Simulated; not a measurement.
A working input for Ca2Nb (P1, 6 atoms in the cell) (DFT, PBE, plane waves, default PAW files):

Input for the program:
```yaml
# Ca2Nb
crystal:
  lattice:
    - [0.000000, 5.016147, 5.016147]
    - [5.016147, 0.000000, 5.016147]
    - [5.016147, 5.016147, 0.000000]
  atoms:
    - { symbol: Ca, position_ang: [1.254393, 1.285608, 1.263924] }
    - { symbol: Ca, position_ang: [1.220795, 3.715866, 3.725833] }
    - { symbol: Ca, position_ang: [3.778312, 1.220097, 3.710374] }
    - { symbol: Ca, position_ang: [3.766123, 3.790472, 1.273630] }
    - { symbol: Nb, position_ang: [7.507943, 7.531529, 7.526558] }
    - { symbol: Nb, position_ang: [5.045100, 5.029089, 5.072348] }
kpoints:
  mp_grid:
    grid: [4, 4, 4]
hamiltonian:
  xc: pbe
  pseudopotentials:
    kind: paw
scf:
  occupations:
    method: methfessel_paxton
    width: 0.1
output:
  forces: true
  eigenvalues: true
  stress: true
```

The run converged in 9 iterations: free energy E − TS (on the zero of these files) -16362.0427 eV; Fermi level (on the code's own zero) 5.15 eV; pressure -5.98 GPa; largest force (vector length) 0.218 eV/Å. Each of these slips is then made, one at a time:

(1)
```diff
+  max_iter: 4
```

(2)
```diff
+  convergence:
+    dr2_threshold: 1.0e-02 eV
```

Problem. Predict the outcome of each change.

Solution. 
(1) An iteration limit that is too low. The run ended unconverged after 4 iterations.
```
did not converge after 4 iterations: dr2 = 6.72e-4 (threshold 1.00e-7), under the density mixer `msr1`, which `scf.mixing.algorithm: auto` chose by the deck's other keys (type `scf.mixing.algorithm: msr1` to keep it); raise `scf.max_iter`, which need not help a stalled SCF, or adjust the mixing (`scf.mixing`) or, under a smearing, its width (`scf.o [...]
```

(2) A convergence threshold that is too loose. The run converged in 3 iterations, and against the sound input the free energy stays essentially unchanged (within 1 meV/atom), the pressure hardly changes (-5.98 to -5.97 GPa) and the largest force moves little (0.218 to 0.212 eV/Å).

The starting cell was generated: these elements placed on a structure prototype, without a prior relaxation; it need not be a known phase or ordering of this composition. Its atoms were displaced at random. Spin polarisation is off. In the base run, with a pressure of about -6 GPa the cell is away from its equilibrium volume at this level. The program's pressure includes its estimate of the finite-basis (Pulay) stress.

Left out of this page: 3 runs of the series outside the window shown, repeating another row's setting, or not comparable; 1 run of the series stopped by limits of time or memory.
